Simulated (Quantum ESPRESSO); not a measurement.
## Converging the plane-wave cutoff: AlN (P3m1, 4 atoms in the cell)

```yaml
crystal:
  lattice:
    - [3.09445, 0.00000, 0.00000]
    - [-1.54723, 2.67987, 0.00000]
    - [0.00000, 0.00000, 4.95510]
  atoms:
    - { symbol: Al, position: [0.66667, 0.33333, 0.51009] }
    - { symbol: Al, position: [0.33333, 0.66667, 0.00000] }
    - { symbol: N, position: [0.66667, 0.33333, 0.88200] }
    - { symbol: N, position: [0.33333, 0.66667, 0.38200] }
```

Method: PBE, PseudoDojo standard norm-conserving (PBE) pseudopotentials (plane waves; Quantum ESPRESSO).

Base settings: ecutwfc = 85 Ry; occupations = smearing; smearing = fermi-dirac; degauss = 0.0036749 Ry; potentials = {Al: Al.upf, N: N.upf}; K_POINTS = automatic 3 3 2 0 0 0; conv_thr = 1e-10 Ry; mixing_beta = 0.7.

The second cell is the first with its lattice scaled by 0.98.

The mesh stays at the base's, so the ladder's end is converged at best in this setting alone.

Only quantities that move along the ladder and can be compared are tabulated; the gap is left out on so coarse a mesh.

The count of work is k-points × plane waves × bands × iterations; it is no time. 

The starting cell has typed, rounded lattice constants, without a prior relaxation at this level. Its lattice was rescaled by up to half a per cent. One atom was moved a little off its site on purpose. In the base run, with a pressure of about 7 GPa the cell is away from its equilibrium volume at this level. In the base run, forces exceed 1 eV/Å.

```tsv
ecutwfc	free energy less the last step's (meV/atom)	energy of the compressed cell less the first (meV/atom)	pressure (GPa)	largest difference of a force vector from the last step's (eV/Å)	count of work / last
30 Ry	2003.88	122.07	-52.57	0.073	0.053
34 Ry	1309.59	70.89	-41.39	0.044	0.064
42 Ry	509.52	51.22	-20.30	0.012	0.095
47 Ry	263.42	50.67	-10.27	0.006	0.11
51 Ry	143.72	52.62	-4.06	0.002	0.14
68 Ry	7.06	55.07	6.40	0.001	0.21
76 Ry	1.92	54.90	7.19	0.000	0.25
85 Ry	1.30	54.86	7.36	0.000	0.29
94 Ry	1.25	54.86	7.35	0.000	0.37
102 Ry	1.08	54.85	7.33	0.000	0.41
115 Ry	0.83	54.83	7.34	0.000	0.46
149 Ry	0.53	54.80	7.32	0.000	0.67
204 Ry	0.00	54.73	7.32	0.000	1.0
```

Coarsest ecutwfc that holds the energy of the compressed cell less the first within 1 meV/atom of the last step, with all finer ones: 68 Ry, at 0.21 of the last step's count of work; the step before is off by 2.1 meV/atom.

Coarsest ecutwfc that holds the free energy within 5 meV/atom of the last step, with all finer ones: 76 Ry, at 0.25 of the last step's count of work; the step before is off by 7.1 meV/atom.

Coarsest ecutwfc that holds the forces within 0.02 eV/Å of the last step, with all finer ones: 42 Ry, at 0.095 of the last step's count of work; the step before is off by 0.044 eV/Å.

The energy difference between the two cells stays within 1 meV/atom of the last step's from 68 Ry on, the total only from 115 Ry on: much of the error is common to both cells and cancels.

At the lowest cutoff the pressure lies 59.9 GPa under the last step's, the usual sign of Pulay stress in an incomplete plane-wave basis.
